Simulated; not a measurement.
# Transmission past a defect: armchair graphene nanoribbon (N = 4, H edges), Pt in place of one edge or surface C, part 4 of 4

Wanted: the relaxed defect and the transmission past it, beside the channels of the perfect wire.

DFT PBE, plane waves, PAW; relaxation of a wire's period (the session's first sound run).

So far. Step 2 (Relaxing the period): The cell's length comes to 4.324 Å with spin left out. Step 3 (The perfect wire): At the computed energy nearest the Fermi level there are 0 channels a spin; the gap is 2.46 eV.

### Step 4. Relaxing the junction (continued)

Level of this step: DFT PBE, plane waves, PAW; relaxation of a junction in a wire, ends held.

The steps of the relaxation:

```
step  energy less that of the first step (eV)  largest force component (eV/Å)
   1                                   0.0000                         31.9227
   2                                  -9.4490                          9.9712
   3                                 -11.5520                          2.9454
   4                                 -12.0880                          1.0480
   5                                 -12.3154                          0.6833
   6                                 -12.4954                          0.5994
   7                                 -12.6816                          0.9007
   8                                 -12.9046                          0.8456
   9                                 -13.1218                          0.7258
  10                                 -13.2967                          0.8916
  11                                 -13.4361                          0.7960
  12                                 -13.5260                          0.8247
  13                                 -13.6037                          0.6116
  14                                 -13.6499                          0.2653
  15                                 -13.6694                          0.1431
  16                                 -13.6011                          1.0645
  17                                 -13.6771                          0.0550
  18                                 -13.6803                          0.0642
  19                                 -13.6849                          0.0649
  20                                 -13.6883                          0.0561
```

Relaxation step 16 was tried and not accepted.

The atoms that moved most (Å):

```
atom      dx      dy      dz  length
 H41   0.745  -1.979   0.525   2.179
Pt44   0.600  -1.258  -0.036   1.394
 H48  -0.121   0.835   0.001   0.844
 H47   0.099  -0.474  -0.030   0.485
 C49   0.083  -0.327  -0.018   0.337
 H54   0.037  -0.312  -0.035   0.316
 C43   0.078  -0.254  -0.019   0.267
 C45   0.084  -0.249  -0.004   0.262
```

This step gave:

| Property | Result |
| --- | --- |
| energy at zero smearing | -26761.6809 eV |

The largest force component on a free atom ends at 0.056 eV/Å, under the limit of 0.07. Pt ends nearest to H at 1.65 Å, C at 1.84 Å and C at 1.99 Å.

### Step 5. The open system

This step: DFT PBE, plane waves, PAW; transmission of a junction in a wire.

The cell is now read as a scatterer between two semi-infinite leads, named by two sites one period apart. The scattering states in its self-consistent potential are matched to the leads' states at each energy. One point across is taken, as for a wire in vacuum.

Contents of input.yaml:

```yaml
crystal:
  lattice:
    - [12.543, 0.0, 0.0]
    - [0.0, 7.0, 0.0]
    - [0.0, 0.0, 30.2674500853]
  atoms:
    - { symbol: C, position: [0.354757898, 0.5, 0.001179639] }
    - { symbol: C, position: [0.548978842, 0.5, 0.999903585] }
    - { symbol: C, position: [0.354757898, 0.5, 0.046439409] }
    - { symbol: C, position: [0.548978842, 0.5, 0.047715463] }
    - { symbol: H, position: [0.721727157, 0.5, 0.055671512] }
    - { symbol: H, position: [0.27823797, 0.5, 0.063376107] }
    - { symbol: C, position: [0.450986285, 0.5, 0.071332156] }
    - { symbol: C, position: [0.645207229, 0.5, 0.07260821] }
    - { symbol: C, position: [0.450986285, 0.5, 0.119144034] }
    - { symbol: C, position: [0.645207229, 0.5, 0.11786798] }
    - { symbol: H, position: [0.27823797, 0.5, 0.127100083] }
    - { symbol: H, position: [0.721727157, 0.5, 0.134804679] }
    - { symbol: C, position: [0.354757898, 0.5, 0.144036782] }
    - { symbol: C, position: [0.548978842, 0.5, 0.142760728] }
    - { symbol: C, position: [0.354757898, 0.5, 0.189296552] }
    - { symbol: C, position: [0.548978842, 0.5, 0.190572605] }
    - { symbol: H, position: [0.721727157, 0.5, 0.198528655] }
    - { symbol: H, position: [0.27823797, 0.5, 0.20623325] }
    - { symbol: C, position: [0.450986285, 0.5, 0.214189299] }
    - { symbol: C, position: [0.645207229, 0.5, 0.215465353] }
    - { symbol: C, position: [0.450986285, 0.5, 0.262001177] }
    - { symbol: C, position: [0.645207229, 0.5, 0.260725123] }
    - { symbol: H, position: [0.27823797, 0.5, 0.269957226] }
    - { symbol: H, position: [0.721727157, 0.5, 0.277661821] }
    - { symbol: C, position: [0.3547781087, 0.4985229389, 0.2868164691] }
    - { symbol: C, position: [0.5490026164, 0.5008184169, 0.2855336801] }
    - { symbol: C, position: [0.3549207769, 0.4940749985, 0.332067523] }
    - { symbol: C, position: [0.5493031694, 0.5007542045, 0.3332182089] }
    - { symbol: H, position: [0.7222713, 0.5221673159, 0.3405951209] }
    - { symbol: H, position: [0.2785711173, 0.4908512304, 0.3492262332] }
    - { symbol: C, position: [0.4513067569, 0.4934072775, 0.3567225447] }
    - { symbol: C, position: [0.6463677128, 0.5081811217, 0.3577664188] }
    - { symbol: C, position: [0.4512216916, 0.4847524615, 0.4044382098] }
    - { symbol: C, position: [0.6465017656, 0.4998078204, 0.4028737235] }
    - { symbol: H, position: [0.2787963754, 0.4804465738, 0.4137977806] }
    - { symbol: H, position: [0.7220349414, 0.5088716155, 0.4210283644] }
    - { symbol: C, position: [0.3564547465, 0.4776613967, 0.4299249787] }
    - { symbol: C, position: [0.5500620628, 0.4837583199, 0.4275609145] }
    - { symbol: C, position: [0.3595120459, 0.4697406356, 0.47527186] }
    - { symbol: C, position: [0.5522892107, 0.4655133177, 0.4745243973] }
    - { symbol: H, position: [0.7811438662, 0.2172877043, 0.501591051] }
    - { symbol: H, position: [0.2837279361, 0.4686113204, 0.4928981032] }
    - { symbol: C, position: [0.4572323275, 0.4637039627, 0.4992680943] }
    - { symbol: Pt, position: [0.6930299282, 0.391758765, 0.4999882514] }
    - { symbol: C, position: [0.4576434292, 0.4644951161, 0.5475672594] }
    - { symbol: C, position: [0.6517471939, 0.5209888634, 0.5500235352] }
    - { symbol: H, position: [0.2860993065, 0.4322990415, 0.554682411] }
    - { symbol: H, position: [0.7121011928, 0.6192759541, 0.5634161395] }
    - { symbol: C, position: [0.3613433604, 0.4533528737, 0.5719995972] }
    - { symbol: C, position: [0.553506831, 0.4898735292, 0.5722920831] }
    - { symbol: C, position: [0.3584560344, 0.4670600083, 0.6173614962] }
    - { symbol: C, position: [0.550850944, 0.497907386, 0.6198725702] }
    - { symbol: H, position: [0.723382901, 0.5003680429, 0.6274131879] }
    - { symbol: H, position: [0.2812051614, 0.4554922536, 0.6336572026] }
    - { symbol: C, position: [0.4523038796, 0.4900822836, 0.6429461773] }
    - { symbol: C, position: [0.6470829223, 0.5029337653, 0.6446580888] }
    - { symbol: C, position: [0.4511188207, 0.4971258372, 0.6906670895] }
    - { symbol: C, position: [0.6459982262, 0.5029657277, 0.6898529056] }
    - { symbol: H, position: [0.2782975523, 0.5012018639, 0.6983467823] }
    - { symbol: H, position: [0.7220565285, 0.5042510416, 0.7072202962] }
    - { symbol: C, position: [0.354757898, 0.5, 0.715465353] }
    - { symbol: C, position: [0.548978842, 0.5, 0.714189299] }
    - { symbol: C, position: [0.354757898, 0.5, 0.760725123] }
    - { symbol: C, position: [0.548978842, 0.5, 0.762001177] }
    - { symbol: H, position: [0.721727157, 0.5, 0.769957226] }
    - { symbol: H, position: [0.27823797, 0.5, 0.777661821] }
    - { symbol: C, position: [0.450986285, 0.5, 0.785617871] }
    - { symbol: C, position: [0.645207229, 0.5, 0.786893925] }
    - { symbol: C, position: [0.450986285, 0.5, 0.833429748] }
    - { symbol: C, position: [0.645207229, 0.5, 0.832153694] }
    - { symbol: H, position: [0.27823797, 0.5, 0.841385798] }
    - { symbol: H, position: [0.721727157, 0.5, 0.849090393] }
    - { symbol: C, position: [0.354757898, 0.5, 0.858322496] }
    - { symbol: C, position: [0.548978842, 0.5, 0.857046442] }
    - { symbol: C, position: [0.354757898, 0.5, 0.903582266] }
    - { symbol: C, position: [0.548978842, 0.5, 0.90485832] }
    - { symbol: H, position: [0.721727157, 0.5, 0.912814369] }
    - { symbol: H, position: [0.27823797, 0.5, 0.920518964] }
    - { symbol: C, position: [0.450986285, 0.5, 0.928475014] }
    - { symbol: C, position: [0.645207229, 0.5, 0.929751067] }
    - { symbol: C, position: [0.450986285, 0.5, 0.976286891] }
    - { symbol: C, position: [0.645207229, 0.5, 0.975010837] }
    - { symbol: H, position: [0.27823797, 0.5, 0.984242941] }
    - { symbol: H, position: [0.721727157, 0.5, 0.991947536] }
kpoints:
  mp_grid: { grid: [1, 1, 3] }
scf:
  occupations: { method: fermi_dirac, width: 0.05 }
hamiltonian:
  xc: pbe
output:
  transmission:
    e_range: [-1.5, 1.5]
    de: 0.05
    kmesh: [1, 1]
    reduced_basis: true
    leads: [[72, 0]]
  dos: { projected: true, e_range: [-4, 3] }
  write_potential: true
  write_density: true
  volumetric_format: npy
  elf: true
basis:
  ecutwfc: "340 eV"
```

Command:

```sh
$ dft run input.yaml --threads 8 --pin off --max-ram 16384MiB --backend cpu --events-out ev --progress --plain --runs-dir out
```

Numbers of over 12 decimals in the logs are rounded to 6 here.

The log of the run:

```text
[...]
Crystal: 84 atoms, lattice volume = 2657.512 Å³
Basis set: ecut = 340 eV, 37915 PW (Γ)
Bands: 217, of which v1, the nominal top of the filled ones, is band 133 counted from 1 (132 counted from 0)
Symmetry: 1 space group operations
[...]
k-points: 2 of 3 (time reversal used)
[...]
SCF iter   1: F=—  HF=-26761.732093 eV  |F-HF|=—  |Δ(HF+E_count)|=         —  Δρ=4.33e-3  dr2=5.47e-1  ethr=1.77e-3  ⟨swp⟩=6.0  Hψ=1944  notcnv=0  defer=125
[...]
SCF iter  11: F=-26761.681000 eV  HF=-26761.681000 eV  |F-HF|=5.16e-9  |Δ(HF+E_count)|=   3.12e-8  Δρ=6.90e-7  dr2=8.48e-9  ethr=3.76e-11  ⟨swp⟩=3.0  Hψ=1064  notcnv=0
SCF 1 converged in 11 iterations: F = -26761.681000 eV  dr2 = 8.48e-9
[...]
transmission: 8 of 55 steps passed
transmission: 11 of 55 steps passed
[...]
transmission: 55 of 55 steps passed
WARN: The output density's exchange-correlation potential varies sharply where the density is thin. Do not read a vacuum level from v_tot or v_xc, or from such a field of the output density. On a cell that repeats whose density bears no net charge and no dipole along the vacuum's axis use v_es (v_loc + v_h of the components); under efield.dipole_correction with no amplitude use v_es + v_field, which holds any externa [...]
SCF converged after 11 iterations
Free energy (F): -26761.681000 eV
[...]
Internal energy: -26761.680999 eV  (E = F + TS)
E sigma→0 (E₀):  -26761.680999 eV
Entropy (-TS):   -0.000000 eV (-0.000 meV/atom)
Fermi energy:    -1.916324 eV
[...]
--- Band table (eV) ---
  k-point 0: bands = [... 129 lower, -3.0482, -2.9893, -2.8754, -2.7221, -1.1063, -0.3249, -0.2263, -0.0995, ... 80 higher]
  k-point 1: bands = [... 129 lower, -3.1281, -3.0114, -2.8867, -2.7352, -1.1041, -0.2412, -0.2090, -0.1193, ... 80 higher]
--- Transmission ---
  basis      : 625 plane waves across, 55 finite elements along
  points     : 1, standing for a mesh of 1 x 1
[...]
crystal 0  : C8H4, at the sites [72, 0], period 4.3239 Å, over 17.66 Å; its Hamiltonian steps by up to 85.1 meV: too much for a lead, lay more layers or, if its atoms are ordered, name the step of that order
[...]
channels       : 0.000000e0 a spin
[...]
slowest decay  : 0.1647 /Å at (0.0000, 0.0000)
  junction   : crystal 0 to crystal 0, 0.34 to 26.29 Å
    transmission   : 0.000000e0 a spin
[...]
```

Wall time 3.6 min (8 threads of Arm Neoverse V1, shared host); peak memory 7.2 GiB; 25 min of CPU time.

This step gave:

```yaml
transmission_at_the_energy_nearest_the_fermi_level_one_spin: 0
step_of_the_lead_s_hamiltonian: 85.1 meV
slowest_decay_in_the_lead_at_the_energy_nearest_the_fermi_level: 0.1647 Å⁻¹
```

The transmission, one spin by energy, zero at the Fermi level:

```
energy (eV)  transmission, one spin
      -1.50                    1.25
      -1.40                    1.56
      -1.35                    1.56
      -1.25                    1.42
      -1.20                    1.29
      -1.10                   0.816
      -1.00                  0.0398
      -0.95                  0.0492
      -0.85                       0
      -0.75                       0
      -0.70                       0
      -0.60                       0
      -0.55                       0
      -0.45                       0
      -0.35                       0
      -0.30                       0
      -0.20                       0
      -0.10                       0
      -0.05                       0
       0.00                       0
       0.05                       0
       0.10                       0
       0.20                       0
       0.30                       0
       0.35                       0
       0.45                       0
       0.55                       0
       0.60                       0
       0.70                       0
       0.75                       0
       0.85                       0
       0.95                       0
       1.00                       0
       1.10                       0
       1.20                       0
       1.25                       0
       1.35                       0
       1.40                       0
       1.50                       0
```

The open channels of the lead, one spin by energy, zero at the Fermi level:

energy (eV), open channels of the lead, one spin and a bar:
```
    -1.50       2.00 ##############################
    -1.40       2.00 ##############################
    -1.35       2.00 ##############################
    -1.25       2.00 ##############################
    -1.20       2.00 ##############################
    -1.10       2.00 ##############################
    -1.00       1.00 ###############
    -0.95       1.00 ###############
    -0.85       0.00 
    -0.75       0.00 
    -0.70       0.00 
    -0.60       0.00 
    -0.55       0.00 
    -0.45       0.00 
    -0.35       0.00 
    -0.30       0.00 
    -0.20       0.00 
    -0.10       0.00 
    -0.05       0.00 
     0.00       0.00 
     0.05       0.00 
     0.10       0.00 
     0.20       0.00 
     0.30       0.00 
     0.35       0.00 
     0.45       0.00 
     0.55       0.00 
     0.60       0.00 
     0.70       0.00 
     0.75       0.00 
     0.85       0.00 
     0.95       0.00 
     1.00       0.00 
     1.10       0.00 
     1.20       0.00 
     1.25       0.00 
     1.35       0.00 
     1.40       0.00 
     1.50       0.00
```

Projected DOS an atom over height of the atomic layer and energy from the Fermi level.  broadened by a Gaussian of 0.15 eV, since few k-points sample the long cell.

Ten even steps from '0' (0.00 states/eV) to '9' (1.19 states/eV), each cell a mean:
```
00000000000000000000000000000
00000000000000000000000000000
00000000000001240100000000000
00000000000000120000000000000
00000000000000000000000000000
00000000000000000000000000000
00000000000000000000000000000
00000000000000000000000000000
00000000000001000000000000000
21111111111112200000000000100
21111111111112311011111111110
11111110110103711111111111111
11101100001103811011010111110
10010001001002501001011010000
10010010001012901001001000000
10100100010012701101101000010
10001101110112301100110011000
11111111110112311100111101111
21111221111111311111111111111
21111112222111211111111221111
53333333333323211222222222221
64444343333323311233434334443
```
Columns: height of the atomic layer (Å) from 0.0357 to 30.1 (not evenly spaced); rows upwards: energy from the Fermi level (eV) from -3.98 to 1.47.

Valence density in the ca plane at fractional y = 0.480, with atoms of C and H within 0.2 Å of it. It is the smooth field of the valence electrons, not physical close to the nuclei.

Values in e/Å³, 13 rows by 16 columns, each cell a mean:
```
0.0 0.0 0.0 0.0 0.0 0.0 0.0 0.0 0.0 0.0 0.0 0.0 0.0 0.0 0.0 0.0
0.0 0.0 0.0 0.0 0.0 0.0 0.0 0.0 0.0 0.0 0.0 0.0 0.0 0.0 0.0 0.0
0.1 0.1 0.0 0.0 0.0 0.0 0.0 0.1 0.0 0.1 0.0 0.1 0.0 0.1 0.0 0.0
1.4 1.9 0.5 0.1 0.5 0.7 0.5 0.8 0.3 0.9 0.4 0.9 0.2 0.9 0.4 0.9
1.1 1.5 1.5 0.5 0.6 1.7 1.7 0.9 0.3 1.6 1.7 1.4 0.2 1.3 1.7 1.6
1.4 0.3 0.9 1.6 1.6 0.9 0.7 1.6 1.4 1.3 0.5 1.5 1.4 1.6 0.5 1.3
1.5 1.2 1.5 0.9 1.1 1.4 1.2 1.3 0.8 1.5 1.0 1.5 0.7 1.5 1.0 1.5
1.5 1.0 1.4 1.0 1.2 1.4 1.3 1.3 0.8 1.5 1.1 1.5 0.7 1.5 1.1 1.5
1.6 0.3 0.8 1.5 1.6 0.6 0.4 1.6 1.6 1.1 0.2 1.4 1.5 1.5 0.2 1.1
0.6 0.2 0.3 0.2 0.4 0.4 0.3 0.6 0.3 0.7 0.1 0.7 0.2 0.7 0.2 0.7
0.0 0.0 0.0 0.0 0.0 0.0 0.0 0.0 0.0 0.0 0.0 0.0 0.0 0.0 0.0 0.0
0.0 0.0 0.0 0.0 0.0 0.0 0.0 0.0 0.0 0.0 0.0 0.0 0.0 0.0 0.0 0.0
0.0 0.0 0.0 0.0 0.0 0.0 0.0 0.0 0.0 0.0 0.0 0.0 0.0 0.0 0.0 0.0
```
Columns run along c (16.0 Å, from fractional 0.47 to 1.00 of the cell), rows up along a (12.5 Å). Atoms in or near the plane, at fractional coordinates: C at (0.00, 0.55), C at (0.48, 0.36), C at (0.47, 0.55), H at (0.49, 0.28), C at (0.50, 0.46), C at (0.55, 0.46), C at (0.57, 0.36), C at (0.57, 0.55), C at (0.62, 0.36), C at (0.62, 0.55), H at (0.63, 0.72), H at (0.63, 0.28), C at (0.64, 0.45), C at (0.64, 0.65) and more.

ELF in the ca plane at fractional y = 0.480, with atoms of C and H within 0.2 Å of it. It is the smooth field of the valence electrons, not physical close to the nuclei.

Values in units of 1e-1, 13 rows by 16 columns, each cell a mean:
```
0.1 0.1 0.0 0.0 0.0 0.0 0.0 0.0 0.0 0.0 0.0 0.0 0.0 0.0 0.0 0.0
1.0 1.0 0.3 0.0 0.2 0.2 0.1 0.3 0.1 0.3 0.0 0.4 0.0 0.4 0.0 0.3
2.9 2.4 0.9 0.4 5.1 4.0 2.2 5.9 2.4 5.8 0.8 6.8 1.5 6.8 0.9 5.6
4.6 4.5 4.8 2.8 7.7 7.2 5.5 9.0 5.0 8.9 4.0 9.7 4.1 9.7 4.1 8.7
4.5 4.2 5.8 4.4 4.7 5.3 5.8 5.8 3.0 5.4 6.6 6.0 2.1 6.1 6.5 5.3
5.3 2.8 5.2 5.4 5.5 5.1 4.1 5.4 6.2 5.9 3.0 5.8 6.7 5.7 3.1 5.9
6.4 5.7 5.9 5.0 5.5 5.8 5.6 6.2 4.6 6.5 5.4 6.7 4.2 6.7 5.4 6.4
6.5 5.5 6.2 5.2 5.6 5.8 5.7 6.1 4.4 6.3 5.8 6.6 3.9 6.6 5.8 6.2
5.7 3.6 6.1 5.9 5.6 5.3 4.1 5.5 6.1 6.5 2.4 6.1 6.6 6.0 2.5 6.5
8.4 5.3 8.1 4.5 6.6 7.4 6.2 7.8 4.0 9.6 4.2 9.5 2.8 9.3 4.2 9.5
3.4 1.7 2.7 1.0 2.6 3.0 2.6 3.6 0.9 4.9 1.1 5.0 0.3 4.8 1.1 4.8
0.0 0.0 0.0 0.0 0.0 0.0 0.1 0.1 0.0 0.1 0.0 0.1 0.0 0.1 0.0 0.1
0.0 0.0 0.0 0.0 0.0 0.0 0.0 0.0 0.0 0.0 0.0 0.0 0.0 0.0 0.0 0.0
```
Columns run along c (16.0 Å, from fractional 0.47 to 1.00 of the cell), rows up along a (12.5 Å). Atoms in or near the plane, at fractional coordinates: C at (0.00, 0.55), C at (0.48, 0.36), C at (0.47, 0.55), H at (0.49, 0.28), C at (0.50, 0.46), C at (0.55, 0.46), C at (0.57, 0.36), C at (0.57, 0.55), C at (0.62, 0.36), C at (0.62, 0.55), H at (0.63, 0.72), H at (0.63, 0.28), C at (0.64, 0.45), C at (0.64, 0.65) and more.

Electrostatic potential energy in the ca plane at fractional y = 0.480, with atoms of C and H within 0.2 Å of it. With pseudopotentials it is smooth inside the atoms' cores, unlike the true potential.

Ten even steps from '0' (-68 eV) to '9' (2 eV), each cell a mean:
```
99999999999999999999999999999999999999999999
99999999999999999999999999999999999999999999
99999999999999999999999999999999999999999999
99999999999999999999999999999999999999999999
99999999999999999999999999999999999999999999
99999899999888999999998899999899998899999899
89998569997435788999995589997469985589997479
35743589997323653589998435743689997436743689
03510489998767741479997203610489997203510489
67875557865789987546865567875557865567865557
89997103510489997102610379996103610389996104
78886436754568876546853578886446753578886446
14631389987204620389987214621489987214621489
14631478987325742578987214731489987215721489
78987424732588987425732578987435743578987436
89998202510489997203510489997203510489997103
79997567876479997778876589996567876589996568
69996589998579998899998689995699998579985699
99999999999999999999999999999999999999999999
99999999999999999999999999999999999999999999
99999999999999999999999999999999999999999999
99999999999999999999999999999999999999999999
99999999999999999999999999999999999999999999
99999999999999999999999999999999999999999999
```
Columns run along c (16.0 Å, from fractional 0.36 to 0.89 of the cell; values clipped at the 3rd and 97th percentile), rows up along a (12.5 Å). Atoms in or near the plane, at fractional coordinates: C at (0.40, 0.45), C at (0.40, 0.65), H at (0.41, 0.28), C at (0.43, 0.36), C at (0.43, 0.55), C at (0.48, 0.36), C at (0.47, 0.55), H at (0.49, 0.28), C at (0.50, 0.46), C at (0.55, 0.46), C at (0.57, 0.36), C at (0.57, 0.55), C at (0.62, 0.36), C at (0.62, 0.55) and more.

The transmission at the computed energy nearest the Fermi level is 0, with 0 channels a spin open in the lead. The lead's Hamiltonian steps by 85.1 meV, which the program calls too much for a lead.

### Step 6. Summary of results

What this shows: Summed over the computed window, 58 % of the lead's open channels pass the defect. The undoped leads have a gap, so the conductance at their level is exponentially small; the transmission in the bands is what a gate or doping would reach. Transport is coherent and elastic here: the atoms are frozen, so scattering by vibrations plays no part. Spin-orbit coupling is left out, which matters for the bands of heavy atoms. In 1 run the program finds the step of the lead's Hamiltonian too large, so longer leads may change the transmission. A junction with open d shells ran without spin, after the few moments seeded in its relaxation died away; moments on all d atoms were not tried. A cutoff under the files' recommended one was taken to save time; its effect on T(E) was not tested here.

[Logs are printed without paths, hosts, clocks, repeated set-up lines and the standing remarks that a program may print on its own settings, such as how far it seeks lower states.]

[Hosts, paths, dates, database ids (printed as entryN), source tags and the programs' standing remarks are cut or masked in the printed files.]
